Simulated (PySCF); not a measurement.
Gas-phase reaction: 2 MoO2Cl2 + 3 O2 → Mo2O6 + 4 ClO

Computed with PySCF (xtb for GFN2) and rigid-rotor harmonic-oscillator thermochemistry at 1 bar. † marks an energy on the PBE0/def2-TZVP geometry and frequencies; other levels use their own. Open shells (unrestricted): O2 (multiplicity 3), ClO (multiplicity 2, electronic degeneracy 4); the rest are closed-shell singlets. GFN2 has no spin-polarisation term. Spin-orbit splitting is ignored; it lowers the true energy and changes the entropy of ClO. B3LYP is the form with VWN-RPA correlation. Mo: scalar-relativistic def2 core potential, no spin-orbit coupling. The harmonic model lacks anharmonicity and excited electronic states, which grow with temperature; levels with a mode under 35 cm⁻¹ are left out. Soft modes under 120 cm⁻¹ make the harmonic entropy rough for MoO2Cl2, Mo2O6.

```csv
level,"ΔE electronic, kJ","ΔH°(298 K), kJ","ΔS°(298 K), J/K","ΔG°(600 K), kJ"
B3LYP/def2-TZVP†,530,524,-2,525
BLYP/def2-TZVP†,499,493,-2,494
GFN2-xTB,126,119,10,112
PBE/def2-SVP,672,666,1,665
PBE0/def2-QZVP†,541,535,-2,536
PBE0/def2-SVP†,711,705,-2,706
PBE0/def2-TZVP,564,558,-2,559
r2SCAN/def2-TZVP†,563,557,-2,558
ωB97M-V/def2-TZVP†,536,530,-2,531
```
ΔH° is lowest at GFN2-xTB and highest at PBE0/def2-SVP†. No reference value is set beside these.
